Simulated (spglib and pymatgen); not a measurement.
# SrCa3Ag4: a form to analyse

```
CELL_PARAMETERS angstrom
      4.13115     0.00000     0.00000
      0.00000     4.82290     0.00000
      0.00000     0.00000    11.49854
ATOMIC_POSITIONS crystal
  Sr 0.50000 0.50000 0.35550
  Ca 0.00000 0.50000 0.86090
  Ca 0.00000 0.00000 0.13210
  Ca 0.50000 0.00000 0.64510
  Ag 0.50000 0.50000 0.06700
  Ag 0.00000 0.50000 0.58240
  Ag 0.00000 0.00000 0.43210
  Ag 0.50000 0.00000 0.92490
```

Problem. Give the reciprocal lattice vectors (with 2π) and the volume of the Brillouin zone.

Solution. rows in 1/Å:
```
1.5209  0.0000  0.0000
0.0000  1.3028  0.0000
0.0000  0.0000  0.5464
```

Zone volume 1.083 Å⁻³.

Problem. Reduce the Γ-centred 8×7×3 Monkhorst–Pack mesh by symmetry and time reversal: how many points are left?

Solution. 40 of 168.

Coordinates from mp-1218380 of the Materials Project (computed, not measured). Worked out with spglib and pymatgen to 0.01 Å.
